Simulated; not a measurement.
**W2NO2 MXene monolayer in a perpendicular field**

What dipole does a perpendicular field induce in the W2NO2 MXene monolayer? A positive field points along +c.

Main program and level: unnamed code; plane-wave DFT, PBE-D3(BJ), built-in PAW.

## (1) Set-up

The cell holds 5 atoms: 2 O, 2 W and 1 N. Its edges and angles: a = 3.054 Å, b = 3.054 Å, c = 40.557 Å, α = 90.0°, β = 90.0°, γ = 120.0°. Vacuum lies along c.

## (2) Relaxing the slab

The starting cell is a guess, so the in-plane lattice and the atoms are relaxed first, with the slab cut off from its images along the normal.

input.yaml reads:

```yaml
crystal:
  lattice:
    - [3.053908, 0.0, 0.0]
    - [-1.526954, 2.6447619088, 0.0]
    - [0.0, 0.0, 40.5570130463]
  atoms:
    - { symbol: O, position: [0.3333333333, 0.6666666667, 0.4413540016] }
    - { symbol: W, position: [0.6666666667, 0.3333333333, 0.4702889675], spin: 1.0 }
    - { symbol: "N", position: [0.0, 0.0, 0.5] }
    - { symbol: W, position: [0.3333333333, 0.6666666667, 0.5297110325], spin: 1.0 }
    - { symbol: O, position: [0.6666666667, 0.3333333333, 0.5586459984] }
  periodic: [true, true, false]
magnetization:
  spin_polarized: true
kpoints:
  mp_grid: { grid: [12, 12, 1] }
hamiltonian:
  xc: pbe
  dispersion: d3bj
scf:
  occupations: { method: fermi_dirac, width: 0.05 }
  convergence: { dr2_threshold: 1.0e-09 }
relax:
  f_tol: 0.004
  max_steps: 90
  cell: {}
output:
  write_potential: true
  write_density: true
  volumetric_format: npy
```

Started as:

```bash
dft run input.yaml --threads 2 --pin off --max-ram 3072MiB --backend cpu --events-out ev --progress --plain --runs-dir out
```

Numbers of over 12 decimals in the logs are rounded to 6 here.

The program printed:

```text
Warning: relax.cell: scf.convergence.dr2_threshold = 1e-9 eV is looser than the 2.29600633492e-10 eV advised for a relaxation that steers and ends on the stress (1e-10 eV for each atom of the cell: 5, times the square of relax.cell.stress_2d_tol = 0.05 N/m over 14.8 Å (the atoms' height at the walk's start and 5 Å past either face), 3.388e-2 GPa, over a crystal's default 0.05). What an SCF threshold leaves in a stress goes as its square root, and in the free energy as the threshold itself, and one threshold admits the most on a small cell: [figures from the program's tests cut] Set scf.convergence.dr2_threshold to 2.29600633492e-10 eV or tighter. [rest of the remark cut]
Engine: dft, x86_64-unknown-linux-gnu
Pseudopotentials: kind: paw
Pseudopotential: O, paw, valence charge 6, recommended cutoff 420 eV (normal), O.paw
Pseudopotential: W, paw, valence charge 14, recommended cutoff 420 eV (normal), W.paw
Pseudopotential: N, paw, valence charge 5, recommended cutoff 420 eV (normal), N.paw
Functional definition: PBE
  parameter kappa = 0.804
  parameter beta = 0.066725
  exchange = pbe_x(kappa = kappa, mu = beta*pi^2/3)
  correlation = pbe_c(beta = beta)
Crystal: 5 atoms, lattice volume = 327.573 Å³
Basis set: ecut = 420 eV, 6387 PW (Γ), exchange–correlation on 48×48×576 points (8 copies of the dense FFT grid, shifted against one another)
Bands: 29, of which v1, the nominal top of the filled ones, is band 23 counted from 1 (22 counted from 0)
Symmetry: 12 space group operations
Space group: P-3m1 (ITA 164), of the structure as read, at distance tolerance 6.9e-5 Å
Magnetic group: BNS 164.85 (UNI 1315), of the structure as read, at distance tolerance 6.9e-5 Å
k-points: 19 of 144
Non-local potential: O, projectors of the file, l = 0: 2, l = 1: 2, l = 2: 1
Non-local potential: W, projectors of the file, l = 0: 3, l = 1: 2, l = 2: 2, l = 3: 1
Non-local potential: N, projectors of the file, l = 0: 2, l = 1: 2, l = 2: 1
PAW form: soft (Blöchl's): semilocal exchange-correlation on the pseudo side does not see the compensation charge
PAW one-centre angular grid: O, 110 points (default); XC on 64 Gauss nodes
PAW one-centre angular grid: W, 590 points (default); XC on 64 Gauss nodes
PAW one-centre angular grid: N, 110 points (default); XC on 64 Gauss nodes
Initial density: superposition of atomic densities (neutral atoms: chi_scale 0, normalization atom)
Starting moments: Σ|m| = 2 μB on 2 of 5 sites
Initial wavefunctions: pseudopotential atomic-orbital guess
Functional: x = pbe(κ = 0.804, μ = 0.219515), c = pbe(β = 0.066725)
SCF iter   1: F=—  HF=-22292.306994 eV  |F-HF|=—  |Δ(HF+E_count)|=         —  Δρ=3.48e-2 (↑3.48e-2 ↓3.15e-2)  dr2=1.65e1  dr2_m=7.65e-2  M=1.169 μB ∫|m|=1.217 μB  β_m=0.30  ethr=3.10e-3  ⟨swp⟩=14.9  Hψ=8757  notcnv=0
Mixer restart at iter 1: flushing history
preconditioner: auto → LDOS  [metal: Δε(μ)=0.016 eV  Ē_g=11.494 eV  σ=0.050 eV  W_gap=0.08  n_scr=24 (ndim 8)  ℏωp=11.0 eV  f_vac=0.805  D(μ)=3.20/eV (n_scr^D=16)]
spin=Collinear: LDOS preconditioning applied to the charge; magnetization (m = ρ↑ − ρ↓) channel mixes plain (no charge-response kernel on spin).
SCF iter   2: F=—  HF=-22289.969293 eV  |F-HF|=—  |Δ(HF+E_count)|=    2.34e0  Δρ=2.17e-2 (↑2.17e-2 ↓1.93e-2)  dr2=6.71e0  dr2_m=4.17e-2  M=1.097 μB ∫|m|=1.153 μB  β_m=0.53  ethr=3.10e-3  ⟨swp⟩=3.1  Hψ=2402  notcnv=0  defer=23
SCF iter   3: F=—  HF=-22288.497719 eV  |F-HF|=—  |Δ(HF+E_count)|=    1.47e0  Δρ=4.77e-3 (↑4.77e-3 ↓4.16e-3)  dr2=2.59e-1  dr2_m=8.14e-3  M=0.853 μB ∫|m|=0.918 μB  β_m=0.62  ethr=3.10e-3  ⟨swp⟩=5.2  Hψ=3548  notcnv=0  defer=22
SCF iter   4: F=—  HF=-22288.539247 eV  |F-HF|=—  |Δ(HF+E_count)|=         —  Δρ=3.50e-3 (↑3.50e-3 ↓3.18e-3)  dr2=1.62e-2  dr2_m=3.06e-2  M=0.391 μB ∫|m|=0.443 μB  β_m=0.62  ethr=5.76e-4  ⟨swp⟩=4.2  Hψ=2569  notcnv=0  defer=10
SCF iter   5: F=—  HF=-22288.541415 eV  |F-HF|=—  |Δ(HF+E_count)|=   2.17e-3  Δρ=1.94e-3 (↑1.87e-3 ↓1.94e-3)  dr2=1.01e-3  dr2_m=1.06e-2  M=0.284 μB ∫|m|=0.320 μB  β_m=0.81  ethr=3.61e-5  ⟨swp⟩=3.7  Hψ=2903  notcnv=0  defer=10
SCF iter   6: F=—  HF=-22288.544139 eV  |F-HF|=—  |Δ(HF+E_count)|=   2.72e-3  Δρ=6.73e-4 (↑6.62e-4 ↓6.73e-4)  dr2=4.26e-4  dr2_m=1.24e-3  M=0.117 μB ∫|m|=0.132 μB  β_m=0.91  ethr=2.24e-6  ⟨swp⟩=4.6  Hψ=3246  notcnv=0  defer=10
SCF iter   7: F=—  HF=-22288.544581 eV  |F-HF|=—  |Δ(HF+E_count)|=   4.42e-4  Δρ=2.24e-4 (↑2.24e-4 ↓1.94e-4)  dr2=4.75e-5  dr2_m=1.17e-4  M=0.036 μB ∫|m|=0.040 μB  β_m=0.94  ethr=9.46e-7  ⟨swp⟩=3.7  Hψ=2707  notcnv=0  defer=10
SCF iter   8: F=—  HF=-22288.544631 eV  |F-HF|=—  |Δ(HF+E_count)|=   5.02e-5  Δρ=4.46e-5 (↑4.46e-5 ↓3.55e-5)  dr2=1.86e-5  dr2_m=2.02e-6  M=0.004 μB ∫|m|=0.005 μB  β_m=0.84  ethr=1.06e-7  ⟨swp⟩=4.5  Hψ=3054  notcnv=0  defer=10
SCF iter   9: F=—  HF=-22288.544617 eV  |F-HF|=—  |Δ(HF+E_count)|=   1.45e-5  Δρ=1.07e-5 (↑9.41e-6 ↓1.07e-5)  dr2=5.12e-7  dr2_m=1.61e-7  M=-0.000 μB ∫|m|=0.000 μB  β_m=0.88  ethr=4.13e-8  ⟨swp⟩=3.1  Hψ=2471  notcnv=0  defer=10
SCF iter  10: F=—  HF=-22288.544619 eV  |F-HF|=—  |Δ(HF+E_count)|=   1.88e-6  Δρ=3.17e-6 (↑2.42e-6 ↓3.17e-6)  dr2=2.62e-8  dr2_m=1.70e-8  M=-0.000 μB ∫|m|=0.000 μB  β_m=0.92  ethr=1.14e-9  ⟨swp⟩=3.8  Hψ=2841  notcnv=0  defer=10
SCF iter  11: F=—  HF=-22288.544619 eV  |F-HF|=—  |Δ(HF+E_count)|=   7.07e-8  Δρ=7.43e-7 (↑7.43e-7 ↓5.02e-7)  dr2=1.30e-9  dr2_m=8.11e-10  M=0.000 μB ∫|m|=0.000 μB  β_m=0.96  ethr=5.81e-11  ⟨swp⟩=3.8  Hψ=2840  notcnv=0  defer=10
SCF iter  12: F=—  HF=-22288.544619 eV  |F-HF|=—  |Δ(HF+E_count)|=   4.33e-9  Δρ=2.69e-7 (↑2.36e-7 ↓2.69e-7)  dr2=4.78e-10  dr2_m=3.17e-11  M=0.000 μB ∫|m|=0.000 μB  β_m=0.87  ethr=2.89e-12  ⟨swp⟩=4.7  Hψ=3349  notcnv=0  defer=10
SCF iter  13: F=-22288.544619 eV  HF=-22288.544619 eV  |F-HF|=4.66e-10  |Δ(HF+E_count)|=   2.57e-9  Δρ=5.45e-8 (↑5.45e-8 ↓4.39e-8)  dr2=4.12e-12  dr2_m=5.77e-12  M=0.000 μB ∫|m|=0.000 μB  ethr=1.06e-12  ⟨swp⟩=10.5  Hψ=9682  notcnv=0
WARN: the starting moments were not kept: the SCF closed with an absolute magnetisation of 1.4e-5 μB, where they sum to 2 μB in size (2 sites). That is at most 0.1 of that sum. Measured as dr2_m measures the in/out step, that magnetisation stands 2.4e-11 eV from none, at or under the dr2_threshold of 1.0e-9 eV: it is no larger than a step whose dr2_m would equal this threshold. The system may hold no moment; this SCF [...]
SCF 1 converged in 13 iterations: F = -22288.544619 eV  dr2 = 4.12e-12
  greatest PAW one-centre occupation: 1.000 electrons in one spin orbital (limit 2), on the W atom at site 3 (counted from 0), in its partial waves of l = 0
[...]
relax step   6: F+E_penalty+E_count = -22289.17781521 eV  Δ(F+E_penalty+E_count) = -4.998e-2 eV  max|allowed force component| = 7.704e-2 eV/Å  Δτ_max = 0.0352 Å  P = -0.054 N/m  Ω = 353.006 Å³  energy of the carried Pulay correction = -1.725e-2 eV  fix = [c, alpha, beta]  reactions: c -0.000 N/m  (10 SCF iters, accepted)
relax step   7: F+E_penalty+E_count = -22289.17875107 eV  Δ(F+E_penalty+E_count) = -9.359e-4 eV  max|allowed force component| = 2.392e-2 eV/Å  Δτ_max = 0.0094 Å  P = -0.100 N/m  Ω = 352.418 Å³  energy of the carried Pulay correction = -1.687e-2 eV  fix = [c, alpha, beta]  reactions: c -0.000 N/m  (8 SCF iters, accepted)
relax step   8: F+E_penalty+E_count = -22289.17881307 eV  Δ(F+E_penalty+E_count) = -6.200e-5 eV  max|allowed force component| = 7.861e-4 eV/Å  Δτ_max = 0.0015 Å  P = +0.001 N/m  Ω = 352.382 Å³  energy of the carried Pulay correction = -1.684e-2 eV  fix = [c, alpha, beta]  reactions: c +0.000 N/m  (6 SCF iters, accepted)
relax step   9: F+E_penalty+E_count = -22289.20443959 eV  Δ(F+E_penalty+E_count) = -2.563e-2 eV  max|allowed force component| = 2.194e-3 eV/Å  Δτ_max = 0.0000 Å  P = +0.528 N/m  Ω = 352.382 Å³  fix = [c, alpha, beta]  reactions: c +0.000 N/m  stress off target by 5.28e-1 N/m on what of the cell is left free  SCF on the basis re-selected at this cell (its energy is not comparable with the rows above)  (6 SCF iters)
relax step  10: F+E_penalty+E_count = -22289.20422769 eV  Δ(F+E_penalty+E_count) = +2.119e-4 eV  max|allowed force component| = 1.038e-3 eV/Å  Δτ_max = 0.0028 Å  P = +0.025 N/m  Ω = 353.296 Å³  energy of the carried Pulay correction = -5.977e-4 eV  fix = [c, alpha, beta]  reactions: c +0.000 N/m  (8 SCF iters, accepted)
iter 1 solved again at ethr=1.74e-7 eV; its pass at ethr=3.10e-3 eV (dr2=7.83e-5 eV) is discarded
SCF iter   1: F=—  HF=-22289.204392 eV  |F-HF|=—  |Δ(HF+E_count)|=         —  Δρ=1.32e-5 (↑1.32e-5 ↓1.32e-5)  dr2=1.05e-7  dr2_m=2.48e-11  M=-0.000 μB ∫|m|=0.000 μB  β_m=0.65  ethr=1.74e-7  ⟨swp⟩=8.0  Hψ=15554  notcnv=0
preconditioner: auto → LDOS  [metal: Δε(μ)=0.105 eV  Ē_g=10.578 eV  σ=0.050 eV  W_gap=0.42  n_scr=22 (ndim 8)  ℏωp=10.6 eV  f_vac=0.825  D(μ)=3.07/eV (n_scr^D=16)]
spin=Collinear: LDOS preconditioning applied to the charge; magnetization (m = ρ↑ − ρ↓) channel mixes plain (no charge-response kernel on spin).
SCF iter   2: F=—  HF=-22289.204756 eV  |F-HF|=—  |Δ(HF+E_count)|=   3.64e-4  Δρ=4.56e-6 (↑4.56e-6 ↓4.56e-6)  dr2=1.39e-8  dr2_m=1.05e-11  M=-0.000 μB ∫|m|=0.000 μB  β_m=0.58  ethr=2.33e-10  ⟨swp⟩=6.1  Hψ=4306  notcnv=0
SCF iter   3: F=—  HF=-22289.204877 eV  |F-HF|=—  |Δ(HF+E_count)|=   1.21e-4  Δρ=1.11e-6 (↑1.11e-6 ↓1.11e-6)  dr2=9.03e-10  dr2_m=5.89e-12  M=-0.000 μB ∫|m|=0.000 μB  β_m=0.64  ethr=3.09e-11  ⟨swp⟩=4.8  Hψ=2638  notcnv=0
SCF iter   4: F=-22289.204895 eV  HF=-22289.204894 eV  |F-HF|=3.09e-7  |Δ(HF+E_count)|=   1.71e-5  Δρ=9.35e-8 (↑8.28e-8 ↓9.35e-8)  dr2=3.53e-11  dr2_m=1.13e-12  M=-0.000 μB ∫|m|=0.000 μB  ethr=2.01e-12  ⟨swp⟩=17.7  Hψ=11856  notcnv=0
the starting moments were not kept: the SCF closed with an absolute magnetisation of 6.3e-6 μB, where they sum to 2 μB in size (2 sites). That is at most 0.1 of that sum. Measured as dr2_m measures the in/out step, that magnetisation stands 6.6e-12 eV from none, at or under the dr2_threshold of 1.0e-9 eV: it is no larger than a step whose dr2_m would equal this threshold.
SCF 11 converged in 4 iterations: F = -22289.204895 eV  dr2 = 3.53e-11
relax step  11: F+E_penalty+E_count = -22289.20489457 eV  Δ(F+E_penalty+E_count) = -6.669e-4 eV  max|allowed force component| = 1.073e-3 eV/Å  Δτ_max = 0.0000 Å  P = +0.031 N/m  Ω = 353.296 Å³  fix = [c, alpha, beta]  reactions: c +0.000 N/m  stress off target by 3.05e-2 N/m on what of the cell is left free  SCF on the basis re-selected at this cell (its energy is not comparable with the rows above)  (4 SCF iters)
basis re-selected at this cell: Δ(F+E_penalty+E_count) = -6.669e-4 eV, ΔP = +0.006 N/m vs the last step (what re-selecting the basis moved, of the pressure what is left beyond the Pulay correction that the steps carried, after the strain that the cell walked since its last selection, with what the two solves' SCF thresholds leave and, on support functions, any second-order correction that the steps lacked; it is no m [...]
WARN: The output density's exchange-correlation potential varies sharply where the density is thin. Do not read a vacuum level from v_tot or v_xc, or from such a field of the output density. On a cell that repeats whose density bears no net charge and no dipole along the vacuum's axis use v_es (v_loc + v_h of the components); under efield.dipole_correction with no amplitude use v_es + v_field, which holds any externa [...]
SCF converged after 4 iterations
Magnetization: -0.0000 μB (22.5000 up, 22.5000 down)
Absolute magnetization: 0.0000 μB (∫|ρ↑−ρ↓|, with the PAW one-centre terms)
Spin contamination: 0.0000 ħ² per cell (⟨S²⟩ above its minimum at these occupations)
Per-site moments (μB) at R_I (Å): [(-4.258018509788345e-9, 0.869758), (-1.6329137743604405e-6, 0.867756), (-4.6268369442408856e-7, 0.867756), (-1.632913774324326e-6, 0.867756), (-4.258018515851574e-9, 0.869758)]
Free energy (F): -22289.204895 eV
Harris-Foulkes:  -22289.204894 eV  (|F-HF|=3.09e-7)
Internal energy: -22289.180402 eV  (E = F + TS)
E sigma→0 (E₀):  -22289.192648 eV
Entropy (-TS):   -0.024492 eV (-4.898 meV/atom)
Fermi energy:    -5.518906 eV
--- Per-component energies (eV) ---
  E_band       = -1257.979800
  E_kinetic    = 1386.856833
  E_local      = -180818.345314  (includes V_loc(G=0)·N_el)
  E_nonlocal   = 142.496088
  E_hartree    = 89556.905075
  E_xc         = -741.553401
  E_vxc        = -742.369990  (∫ρ·V_xc dr)
  E_paw        = -17568.294224  (= ΣΔE_a)
  E_vpaw       = -340.433710  (= ΣTr[D̂ρ^β])
  E_aug_tail   = 0.004869  (compensation charges beyond the density's cutoff)
  E_ewald      = 85753.883769
  E_disp       = -1.134098  (pairwise vdW)
  E_smearing   = -0.024492  (= −TS)
  E_closure    = 0.000000  (closes the sum)
  Σ components = -22289.204895   (vs F -22289.204895, Δ=0.00e0)
--- Forces (eV/Å), atoms counted from 1 ---
  atom   1  O      0.00000000    -0.00000000     0.00013428
  atom   2  W     -0.00000000    -0.00000000     0.00107261
  atom   3  N      0.00000000    -0.00000000     0.00000000
  atom   4  W      0.00000000     0.00000000    -0.00107261
  atom   5  O     -0.00000000     0.00000000    -0.00013428
  max |Σ_I F_I| component: 2.31e-17 eV/Å
--- 2D stress c σ (N/m, compression-positive) ---
        0.030514       0.000000      -0.000000
        0.000000       0.030514       0.000000
       -0.000000       0.000000       0.000000
  P = ½ c Tr σ = 0.0305 N/m
--- Band table (eV; the first three rows and the last of 38) ---
  k-point 0 ↑: bands = [... 19 lower, -9.1401, -8.2975, -8.2975, -6.2680, -4.4120, -4.4120, -4.2347, -2.7574, ... 2 higher]
  k-point 1 ↑: bands = [... 19 lower, -8.9941, -7.9361, -7.8352, -6.3004, -4.3339, -4.2815, -4.1589, -2.9650, ... 2 higher]
  k-point 2 ↑: bands = [... 19 lower, -8.9953, -7.7599, -7.1867, -6.1225, -4.1231, -4.0525, -3.8796, -3.0972, ... 2 higher]
  k-point 18 ↓: bands = [... 19 lower, -10.2479, -6.5419, -6.5419, -6.3856, -3.6591, -3.6591, -2.9981, -1.3161, ... 2 higher]
  the weakly bound empty levels are not read free of the cell's end (no_gap_told)
--- Relaxed structure (9 steps of the walk, 9 accepted, 2 SCFs on fresh bases) ---
  F+E_penalty+E_count = -22289.20489457 eV   max|allowed force component| = 1.073e-3 eV/Å   (the final SCF, on the basis selected at the relaxed cell)
  cell:  # Å, volume = 353.2959 Å³
    - [3.171546, 0.0, 0]
    - [-1.585773, 2.746639, 0]
    - [0, 0, 40.5570130463]
  atoms:
    - { symbol: O, position: [0.333333, 0.666667, 0.448689] }
    - { symbol: W, position: [0.666667, 0.333333, 0.474466] }
    - { symbol: N, position: [0, 0, 0.5] }
    - { symbol: W, position: [0.333333, 0.666667, 0.525534] }
    - { symbol: O, position: [0.666667, 0.333333, 0.551311] }
```

Elapsed: 4.7 min, on 2 threads of Intel Xeon at 2.70GHz, shared host; peak memory 0.84 GiB.

The steps of the relaxation:

```csv
step,energy less that of the first step (eV),largest force component (eV/Å),volume (Å³)
1,0.0000,1.0437,327.57
2,-0.1521,1.1307,328.48
3,-0.3443,1.5180,333.24
4,-0.4743,1.2768,336.15
5,-0.5832,1.3971,354.00
6,-0.6332,0.0770,353.01
7,-0.6341,0.0239,352.42
8,-0.6342,0.0008,352.38
9*,-0.6598,0.0022,352.38
10,-0.6596,0.0010,353.30
11*,-0.6603,0.0011,353.30
```

Relaxation steps marked * repeat the geometry before them on a plane-wave basis chosen anew for their cell, so energy and pressure can jump there.

The run keeps the 12 symmetry operations that it works with, so distortions that break them were not tested.

```csv
cell as run,before,after,change
a (Å),3.054,3.172,+3.9 %
b (Å),3.054,3.172,+3.9 %
```

The atoms that moved most (Å, along periodic axes as changes of fractional coordinates times the final cell, across vacuum about the mean position):

```csv
atom,dx,dy,dz,length
O5,0.000,0.000,-0.298,0.298
O1,0.000,0.000,0.298,0.298
W2,0.000,0.000,0.169,0.169
W4,0.000,0.000,-0.169,0.169
```

Final coordinates:

```cif
data_structure
_symmetry_space_group_name_H-M 'P 1'
_symmetry_Int_Tables_number 1
_cell_length_a 3.1715
_cell_length_b 3.1715
_cell_length_c 40.5570
_cell_angle_alpha 90.000
_cell_angle_beta 90.000
_cell_angle_gamma 120.000
_cell_volume 353.30
loop_
_atom_site_label
_atom_site_type_symbol
_atom_site_fract_x
_atom_site_fract_y
_atom_site_fract_z
_atom_site_occupancy
O1 O 0.33333 0.66667 0.44869 1
W2 W 0.66667 0.33333 0.47447 1
N3 N 0.00000 0.00000 0.50000 1
W4 W 0.33333 0.66667 0.52553 1
O5 O 0.66667 0.33333 0.55131 1
```

Numbers from this step:

| Item | Value |
| --- | --- |
| energy at zero smearing | -22289.1926 eV |

The lattice constant a goes from 3.054 to 3.172 Å.

(Continued in part 2 of 2.)

[Logs are printed without paths, hosts, clocks, repeated set-up lines and the standing remarks that a program may print on its own settings, such as how far it seeks lower states.]

[Hosts, paths, dates, database ids (printed as entryN), source tags and the programs' standing remarks are cut or masked in the printed files.]

[Maps of the electrostatic potential energy from the program leave out the sawtooth potential of an applied field or a dipole correction, so their vacuum need not be flat; planar profiles and work functions include it.]
